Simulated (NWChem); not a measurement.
Molecule: C₃H₇B; SMILES C=CBC

```xyz
11

B     -0.7401     0.6335     0.0000
H     -1.8512     1.0942     0.0000
C      0.4574     1.6512     0.0000
H      1.4662     1.2244     0.0000
H      0.3692     2.3181     0.8712
H      0.3692     2.3181    -0.8712
C     -0.5984    -0.9141     0.0000
C      0.5830    -1.5579     0.0000
H     -1.4968    -1.5352     0.0000
H      0.6639    -2.6444     0.0000
H      1.5280    -1.0180     0.0000
```
Atoms are numbered in this order, from 1.

All runs: NWChem. The geometry was optimised at B3LYP/6-31G* (spherical d). Total energies compare along this basis series because the functional is fixed.

```json
[
 {"level": "PBE0/cc-pVDZ", "basis functions": "91", "energy (Ha)": "-143.1682", "highest occupied level (eV)": "-8.10", "orbital gap (eV)": "6.48", "dipole (D)": "0.97"},
 {"level": "PBE0/aug-cc-pVDZ", "basis functions": "155", "energy (Ha)": "-143.1755", "highest occupied level (eV)": "-8.21", "orbital gap (eV)": "(withheld)", "dipole (D)": "0.95"},
 {"level": "PBE0/cc-pVTZ", "basis functions": "218", "energy (Ha)": "-143.2105", "highest occupied level (eV)": "-8.20", "orbital gap (eV)": "6.45", "dipole (D)": "0.97"}
]
```

Q: What belongs in the gaps?

A: 
- PBE0/aug-cc-pVDZ, orbital gap (eV): 6.40
